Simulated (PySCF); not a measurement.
Gas-phase reaction: 3 GaNH₂ + 3 F₂ → 2 GaF₃ + GaH₃.NH₃ + N₂

Method: PySCF energies plus ideal-gas RRHO corrections (1 bar). † marks an energy on the PBE0/def2-TZVP geometry and frequencies; other levels use their own. MP2 freezes the core. 6-31G* has spherical d functions here. All species are closed-shell singlets. B3LYP is the form with VWN-RPA correlation. Ga: all electrons, no relativistic terms. Adducts (GaH₃.NH₃) have no counterpoise correction, and HF, PBE, BLYP, B3LYP and PBE0 lack dispersion. GaNH₂, GaH₃.NH₃: computed as isolated molecules; such fragments, hydroxides, amides, oligomers or adducts are transient or little studied in the gas. MP2 isn't extrapolated to the basis-set limit; its ΔH°(298 K) is -2265.9 kJ in def2-SVP and -2217.7 kJ in def2-TZVPP. The harmonic model lacks anharmonicity and excited electronic states, which grow with temperature; levels with a mode under 35 cm⁻¹ are left out. Soft modes under 120 cm⁻¹ make the harmonic entropy rough for GaH₃.NH₃.

ΔH° and ΔS° at 298 K: B3LYP/def2-TZVP† -1960 kJ, -300 J/K; HF/6-31G* -2244 kJ, -300 J/K; HF/def2-TZVP† -2259 kJ, -300 J/K; MP2/def2-TZVPP† -2218 kJ, -300 J/K; PBE0/def2-QZVP† -2008 kJ, -300 J/K.

Task: With the heat capacities included, give log10 K (1 bar) at 500, 600, 800, 1200, 2500 K from B3LYP/def2-TZVP†, HF/6-31G*, HF/def2-TZVP†, MP2/def2-TZVPP†, PBE0/def2-QZVP†.

Result: 
```csv
T (K),B3LYP/def2-TZVP†,HF/6-31G*,HF/def2-TZVP†,MP2/def2-TZVPP†,PBE0/def2-QZVP†
500,189.1,218.8,220.3,216.1,194.2
600,155.0,179.8,181.0,177.5,159.3
800,112.5,131.1,132.0,129.3,115.7
1200,70.1,82.5,83.1,81.3,72.2
2500,26.5,32.5,32.8,31.9,27.6
```
